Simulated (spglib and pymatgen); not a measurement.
Sc₇Cl₁₀: a form to analyse

```
CELL_PARAMETERS angstrom
      9.49895    -1.77812     0.00000
      9.49895     1.77812     0.00000
     -0.13796     0.00000    12.37011
ATOMIC_POSITIONS crystal
  Sc 0.18530 0.18530 0.53080
  Sc 0.81470 0.81470 0.46920
  Sc 0.30900 0.30900 0.70220
  Sc 0.69100 0.69100 0.29780
  Sc 0.66830 0.66830 0.75220
  Sc 0.33170 0.33170 0.24780
  Sc 0.00000 0.00000 0.00000
  Cl 0.10970 0.10970 0.87940
  Cl 0.89030 0.89030 0.12060
  Cl 0.78280 0.78280 0.85340
  Cl 0.21720 0.21720 0.14660
  Cl 0.44560 0.44560 0.88320
  Cl 0.55440 0.55440 0.11680
  Cl 0.89800 0.89800 0.64210
  Cl 0.10200 0.10200 0.35790
  Cl 0.41290 0.41290 0.40190
  Cl 0.58710 0.58710 0.59810
```

Problem. Write the same structure as an XYZ file.

Solution. 
```xyz
17
Lattice="9.4989 -1.7781 0.0000 9.4989 1.7781 0.0000 -0.1380 0.0000 12.3701" Properties=species:S:1:pos:R:3 pbc="T T T"
Sc     3.4471     0.0000     6.5661
Sc    15.4128     0.0000     5.8041
Sc     5.7735     0.0000     8.6863
Sc    13.0865     0.0000     3.6838
Sc    12.5925     0.0000     9.3048
Sc     6.2674     0.0000     3.0653
Sc     0.0000     0.0000     0.0000
Cl     1.9627     0.0000    10.8783
Cl    16.8972     0.0000     1.4918
Cl    14.7538     0.0000    10.5567
Cl     4.1061     0.0000     1.8135
Cl     8.3436     0.0000    10.9253
Cl    10.5163     0.0000     1.4448
Cl    16.9715     0.0000     7.9428
Cl     1.8884     0.0000     4.4273
Cl     7.7888     0.0000     4.9715
Cl    11.0711     0.0000     7.3986
```

Structure: Materials Project mp-27513, relaxed with DFT. Worked out with spglib and pymatgen to 0.01 Å.
